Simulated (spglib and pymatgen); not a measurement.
```cif
data_Br20Sr8Tl4
_chemical_formula_sum 'Sr8 Tl4 Br20'
_space_group_name_H-M_alt 'P21/c'
_space_group_IT_number 14
_space_group_name_Hall '-P 2ybc'
_cell_length_a 9.36059
_cell_length_b 8.35195
_cell_length_c 13.40029
_cell_angle_alpha 90.000
_cell_angle_beta 90.110
_cell_angle_gamma 90.000
loop_
_atom_site_label
_atom_site_type_symbol
_atom_site_symmetry_multiplicity
_atom_site_Wyckoff_symbol
_atom_site_fract_x
_atom_site_fract_y
_atom_site_fract_z
_atom_site_occupancy
Sr1 Sr 4 e 0.00120 0.47480 0.17840 1
Sr2 Sr 4 e 0.24990 0.42940 0.49440 1
Tl1 Tl 4 e 0.50580 0.46810 0.17080 1
Br1 Br 4 e 0.53630 0.33460 0.40670 1
Br2 Br 4 e 0.78050 0.16760 0.18340 1
Br3 Br 4 e 0.22980 0.19190 0.21730 1
Br4 Br 4 e 0.21930 0.04470 0.49760 1
Br5 Br 4 e 0.04050 0.83750 0.09920 1
```

Q: Treat the ions as point charges Sr +2, Tl +1, Br -1: what are the Madelung potentials and the lattice sum per formula unit?

A: Ewald energy -52.32 eV per Sr2TlBr5 (-5048 kJ/mol). Potentials: Sr (4e at 0.001, 0.475, 0.178) -13.93 V, Sr (4e at 0.250, 0.429, 0.494) -14.37 V, Tl (4e) -8.53 V, Br (4e at 0.536, 0.335, 0.407) 7.09 V, Br (4e at 0.780, 0.168, 0.183) 7.71 V, Br (4e at 0.230, 0.192, 0.217) 8.33 V, Br (4e at 0.219, 0.045, 0.498) 7.76 V, Br (4e at 0.040, 0.838, 0.099) 8.62 V (zero of potential: the cell average). This is the point-charge term alone, without repulsion, polarisation or covalency.

Coordinates from mp-1208773 of the Materials Project (computed, not measured). Worked out with spglib and pymatgen to 0.01 Å.
